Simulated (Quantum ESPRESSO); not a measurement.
## SmNiAs: parallel and opposed starts

A self-consistent run ends on one state, which hangs on the start. Several orders of SmNiAs are started in Quantum ESPRESSO and their energies compared.

Method: PBE with U = 3.6 eV on Sm f (atomic projectors); plane waves with SSSP 1.3 efficiency PBE potentials, no spin-orbit coupling, in Quantum ESPRESSO 7.5.

Most raw output is cut from this account.

## 1. Starting point

Symmetry: P-6m2, No. 187, hexagonal system. The conventional cell has a = 4.058 Å, b = 4.058 Å, c = 4.014 Å, α = 90.00°, β = 90.00°, γ = 120.00°. Nearest to Sm lie 6 Ni at 3.08 Å and 6 As at 3.08 Å. Nearest to Ni lie 3 As at 2.34 Å and 6 Sm at 3.08 Å. Nearest to As lie 3 Ni at 2.34 Å and 6 Sm at 3.08 Å. Farther neighbours are not listed.

The cell comes from Materials Project 2023-11-01, a database of computed structures, and need not be the stable phase.

The settings of this session are cheaper than careful work needs (see the inputs), so it shows what such settings give, not the properties of the crystal.

## 2. Run 1, typed as ferro ++

The signs are those of the starting moments on the seeded atoms, the atoms that are given a moment.

Input file pw.in:

```
&CONTROL
  calculation = 'scf'
  prefix = 'pwscf'
  outdir = './tmp'
  pseudo_dir = './pseudo'
  disk_io = 'nowf'
/
&SYSTEM
  ibrav = 0
  nat = 3
  ntyp = 3
  ecutwfc = 50
  ecutrho = 400
  nbnd = 30
  occupations = 'smearing'
  smearing = 'fd'
  degauss = 0.00367493
  nspin = 2
  starting_magnetization(1) = 0.3125
  starting_magnetization(2) = 0.0556
  starting_magnetization(3) = 0
/
&ELECTRONS
  conv_thr = 3d-06
  electron_maxstep = 150
  mixing_beta = 0.3
  diagonalization = 'paro'
/
ATOMIC_SPECIES
Sm    150.3600 Sm.paw.z_16.atompaw.wentzcovitch.v1.2.upf
Ni     58.6934 ni_pbe_v1.4.uspp.F.UPF
As     74.9216 As.pbe-n-rrkjus_psl.0.2.UPF
CELL_PARAMETERS angstrom
   4.0581143259    0.0000000000    0.0000000000
  -2.0290571629    3.5144300977    0.0000000000
   0.0000000000    0.0000000000    4.0136063700
ATOMIC_POSITIONS crystal
Sm      0.0000000000    0.0000000000    0.0000000000
Ni      0.3333333300    0.6666666700    0.5000000000
As      0.6666666700    0.3333333300    0.5000000000
K_POINTS automatic
8 8 8 0 0 0
HUBBARD {atomic}
U Sm-4f 3.6000
```

On the command line:

```
$ OMP_NUM_THREADS=1 mpirun -n 4 pw.x -nk 4 -in pw.in > pw.out
```

Elapsed: 4.1 min, on 4 MPI ranks of Intel Xeon Platinum 8488C (Sapphire Rapids), shared host; peak memory 0.99 GiB; 16 min of CPU time.

Spin moment in the atom's sphere by atom:

| atom | spin moment in the atom's sphere (μB) |
| --- | --- |
| Sm1 | 5.43 |
| Ni2 | -0.13 |
| As3 | -0.04 |

Numbers from this step:

| Quantity | Value |
| --- | --- |
| smearing term TS | 0.03701 eV |
| magnetization | 5.451 μB |
| absolute magnetization | 5.821 μB |
| final state | ferromagnetic |

The typed signs were not kept.

## 3. Run 2 (antiferro q=(0,1/2,0) +−+−)

This order needs a doubled cell of 6 atoms. The wavevector q is in fractions of the reciprocal vectors of the crystal's primitive cell, as the cells of these inputs are built from it; moments change sign between cells as cos(2π q·R).

Input file pw.in:

```
&CONTROL
  calculation = 'scf'
  prefix = 'pwscf'
  outdir = './tmp'
  pseudo_dir = './pseudo'
  disk_io = 'nowf'
/
&SYSTEM
  ibrav = 0
  nat = 6
  ntyp = 5
  ecutwfc = 50
  ecutrho = 400
  nbnd = 50
  occupations = 'smearing'
  smearing = 'fd'
  degauss = 0.00367493
  nspin = 2
  starting_magnetization(1) = 0.3125
  starting_magnetization(2) = -0.3125
  starting_magnetization(3) = 0.0556
  starting_magnetization(4) = -0.0556
  starting_magnetization(5) = 0
/
&ELECTRONS
  conv_thr = 6d-06
  electron_maxstep = 150
  mixing_beta = 0.3
  diagonalization = 'paro'
/
ATOMIC_SPECIES
Sm1   150.3600 Sm.paw.z_16.atompaw.wentzcovitch.v1.2.upf
Sm2   150.3600 Sm.paw.z_16.atompaw.wentzcovitch.v1.2.upf
Ni1    58.6934 ni_pbe_v1.4.uspp.F.UPF
Ni2    58.6934 ni_pbe_v1.4.uspp.F.UPF
As     74.9216 As.pbe-n-rrkjus_psl.0.2.UPF
CELL_PARAMETERS angstrom
   4.0581143259    0.0000000000    0.0000000000
  -4.0581143258    7.0288601954    0.0000000000
   0.0000000000    0.0000000000    4.0136063700
ATOMIC_POSITIONS crystal
Sm1     0.0000000000    0.0000000000    0.0000000000
Sm2     0.0000000000    0.5000000000    0.0000000000
Ni1     0.3333333300    0.3333333350    0.5000000000
Ni2     0.3333333300    0.8333333350    0.5000000000
As      0.6666666700    0.1666666650    0.5000000000
As      0.6666666700    0.6666666650    0.5000000000
K_POINTS automatic
8 4 8 0 0 0
HUBBARD {atomic}
U Sm1-4f 3.6000
U Sm2-4f 3.6000
```

The job ended after 22 min (4 MPI ranks; peak memory 2.1 GiB).

Residual by cycle:

cycle, log10 residual and a bar from the least value:
```
        1        3.0 ##############################
        4        2.8 ############################
        6        2.5 ##########################
        9        2.0 #####################
       12        1.3 ###############
       15        0.7 #########
       17        0.7 #########
       20        0.3 #####
       23        1.4 ###############
       26        1.1 #############
       28       -0.2 #
       31       -0.3
```

The run was cut off at its time limit.

After 31 cycles the residual stands at 0.51.

## 4. Run 3, typed as antiferro q=(0,0,1/2) +−+−

This order needs a doubled cell of 6 atoms.

Edit pw.in of step 3 so:

```diff
@@ -38,13 +38,13 @@
    4.0581143259    0.0000000000    0.0000000000
-  -4.0581143258    7.0288601954    0.0000000000
-   0.0000000000    0.0000000000    4.0136063700
+  -2.0290571629    3.5144300977    0.0000000000
+   0.0000000000    0.0000000000    8.0272127400
 ATOMIC_POSITIONS crystal
 Sm1     0.0000000000    0.0000000000    0.0000000000
-Sm2     0.0000000000    0.5000000000    0.0000000000
-Ni1     0.3333333300    0.3333333350    0.5000000000
-Ni2     0.3333333300    0.8333333350    0.5000000000
-As      0.6666666700    0.1666666650    0.5000000000
-As      0.6666666700    0.6666666650    0.5000000000
+Sm2     0.0000000000    0.0000000000    0.5000000000
+Ni1     0.3333333300    0.6666666700    0.2500000000
+Ni2     0.3333333300    0.6666666700    0.7500000000
+As      0.6666666700    0.3333333300    0.2500000000
+As      0.6666666700    0.3333333300    0.7500000000
 K_POINTS automatic
-8 4 8 0 0 0
+8 8 4 0 0 0
 HUBBARD {atomic}
```

It took 19 min on 4 MPI ranks; peak memory 1.9 GiB.

Residual by cycle:

cycle, log10 residual and a bar from the least value:
```
        1        3.0 ##############################
        6        2.5 ###########################
       11        1.6 #####################
       16        2.0 ########################
       21        1.0 #################
       26        0.7 ##############
       32        0.0 ##########
       37       -1.5 
       42        0.2 ###########
       47       -0.2 #########
       52       -1.3 #
       57       -1.5
```

The run was cut off at its time limit.

After 57 cycles the residual stands at 0.033.

## 5. Run 4, typed as antiferro q=(0,1/2,1/2) +−+−

The cell is doubled to 6 atoms to hold this order.

Edit pw.in of step 4 so:

```diff
@@ -38,13 +38,13 @@
    4.0581143259    0.0000000000    0.0000000000
-  -2.0290571629    3.5144300977    0.0000000000
-   0.0000000000    0.0000000000    8.0272127400
+  -4.0581143258    7.0288601954    0.0000000000
+  -2.0290571629    3.5144300977    4.0136063700
 ATOMIC_POSITIONS crystal
 Sm1     0.0000000000    0.0000000000    0.0000000000
-Sm2     0.0000000000    0.0000000000    0.5000000000
-Ni1     0.3333333300    0.6666666700    0.2500000000
-Ni2     0.3333333300    0.6666666700    0.7500000000
-As      0.6666666700    0.3333333300    0.2500000000
-As      0.6666666700    0.3333333300    0.7500000000
+Sm2     0.0000000000    0.5000000000    0.0000000000
+Ni1     0.3333333300    0.0833333350    0.5000000000
+Ni2     0.3333333300    0.5833333350    0.5000000000
+As      0.6666666700    0.9166666650    0.5000000000
+As      0.6666666700    0.4166666650    0.5000000000
 K_POINTS automatic
-8 8 4 0 0 0
+8 4 8 0 0 0
 HUBBARD {atomic}
```

The job ended after 12 min (4 MPI ranks; peak memory 2.3 GiB).

Residual by cycle:

cycle, log10 residual and a bar from the least value:
```
        1        3.0 ############################
        2        3.1 ##############################
        4        2.7 ########################
        5        2.6 #####################
        6        2.2 ###############
        7        2.4 ###################
        9        2.4 ##################
       10        2.3 ################
       11        2.6 #####################
       12        1.6 ######
       14        1.7 ######
       15        1.3
```

The run was cut off at its time limit.

After 15 cycles the residual stands at 18.

## 6. Occupations of the corrected shells in the lowest state

Occupations of the Hubbard shells:

| block | type | shell | spin | electrons | occupation numbers |
| --- | --- | --- | --- | --- | --- |
| 1 | Sm | 4f | up | 5.441 | 0.013 0.449 0.993 0.993 0.997 0.997 0.998 |
| 1 | Sm | 4f | down | 0.0365 | 0.003 0.003 0.005 0.005 0.006 0.007 0.007 |

## 7. Outcome

| Item | Value |
| --- | --- |
| state of the parallel start | ferromagnetic (from ferro ++) |
| largest site moment | 5.43 μB |

In words: 1 start left the typed signs, so such an energy belongs to the state reached, not the one typed. No opposed start converged, so the orders are not ranked. Open 4f shells have many stationary orbital fillings, so the state need not be the lowest, and spin-only moments miss the orbital part.

[Logs and program files are shortened in this print: banners, set-up blocks, solver, clock and traceback lines can be left out without a mark of their own.]

[Logs are printed without paths, hosts, clocks, repeated set-up lines and the standing remarks that a program may print on its own settings, such as how far it seeks lower states.]

[Hosts, paths, dates, database ids (printed as entryN), source tags and the programs' standing remarks are cut or masked in the printed files.]

[Where a cell is said to come from a database of computed structures, the database is the Materials Project.]
